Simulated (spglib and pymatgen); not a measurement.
Space group Pmc2₁ (No. 26); a = 5.1996 Å, b = 6.4493 Å, c = 7.1993 Å, α = β = γ = 90.00°

| atom | site | symmetry | x | y | z |
|---|---|---|---|---|---|
| Na | 2a | m.. | 0.0000 | 0.4824 | 0.0280 |
| Ce | 2b | m.. | 0.5000 | 0.1304 | 0.3262 |
| C | 2b | m.. | 0.5000 | 0.5808 | 0.2432 |
| C | 2a | m.. | 0.0000 | 0.0360 | 0.9983 |
| O | 2a | m.. | 0.0000 | 0.1414 | 0.4154 |
| O | 4c | 1 | 0.2879 | 0.4843 | 0.2805 |
| O | 4c | 1 | 0.2191 | 0.1251 | 0.0342 |
| O | 2b | m.. | 0.5000 | 0.2366 | 0.6654 |

Problem. What layers does a cut along (001) meet, and what is the surface unit cell?

Solution. Surface mesh 5.200 Å × 6.449 Å, angle 90.0°, area 33.53 Å². The stacking repeats (up to a lateral shift) every 7.199 Å. Layers (atoms within 0.1 Å grouped), per mesh:

```csv
layer,height (Å),atoms,gap to next (Å)
1,0.00,O,0.56
2,0.56,C,0.27
3,0.83,O2,0.33
4,1.16,Ce,0.64
5,1.80,O,0.60
6,2.40,C,0.24
7,2.64,Na O2,0.96
8,3.60,O,0.56
9,4.16,C,0.27
10,4.43,O2,0.33
11,4.76,Ce,0.64
12,5.40,O,0.60
13,6.00,C,0.24
14,6.24,Na O2,0.96
```

Coordinates from mp-1210295 of the Materials Project (computed, not measured). By spglib and pymatgen, symprec 0.01 Å.
